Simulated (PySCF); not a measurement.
Isomers of C2H5B. All species are isolated molecules in the gas phase. One relaxed conformer stands for each flexible species; it need not be the lowest. Strings in code marks are SMILES.

The vertical ionisation energy (Delta-SCF) from two functionals at the same geometries (PBE0-D4/def2-TZVP), both in PySCF: PBE-D3(BJ)/def2-TZVP and B3LYP-D3(BJ)/def2-TZVP. B3LYP has the VWN-RPA correlation part, as in Gaussian. Delta-SCF ions had no search for a lower state. 

```json
[
 {"species": "`B1CC1`", "PBE-D3(BJ)/def2-TZVP (eV)": "9.74", "B3LYP-D3(BJ)/def2-TZVP (eV)": "9.88"},
 {"species": "`[H]/B=C/C`", "PBE-D3(BJ)/def2-TZVP (eV)": "8.62", "B3LYP-D3(BJ)/def2-TZVP (eV)": "8.64"},
 {"species": "`CB=C`", "PBE-D3(BJ)/def2-TZVP (eV)": "8.56", "B3LYP-D3(BJ)/def2-TZVP (eV)": "8.56"}
]
```

Over these rows, drawn at random from the members with no instability flagged (it was tested for open shells, ions and some series alone), PBE minus B3LYP-D3(BJ): mean -0.06 eV, from -0.14 eV to -0.01 eV.
